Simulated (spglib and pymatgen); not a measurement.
A powder of Gd₂Sn₂O₇ is cubic.

Simulated powder pattern, Ag Kα, λ = 0.560885 Å (kinematic, ideal powder, no thermal factors, no anomalous dispersion; the 18 strongest lines at most, above 1 %, up to 2θ = 30°):

```
2θ (°)  I/Imax (%)
------  ----------
5.31           1.2
10.63          100
12.28           35
13.39          3.0
15.97          1.2
17.40           54
20.43           52
21.35           12
24.70          8.7
26.96           22
27.67           18
```

Problem. Index the lines and give the lattice centring and cell parameters.

Solution. With 1/d² = (h² + k² + l²)/a², the values of sin²θ stand in the ratios 3 : 12 : 16 : 19 : 27 : 32 : 44 : 48 : 64 : 76 : 80. Centring F, a = b = c = 10.4892 Å, α = β = γ = 90.00°. Lines: 5.31° (111), 10.63° (222), 12.28° (400), 13.39° (331), 15.97° (511)+(333), 17.40° (440), 20.43° (622), 21.35° (444), 24.70° (800), 26.96° (662), 27.67° (840). The structure behind the pattern has space group Fd-3m, origin choice 1 (No. 227); the lines alone need not fix it.

Coordinates from mp-17064 of the Materials Project (computed, not measured). Worked out with spglib and pymatgen to 0.01 Å.
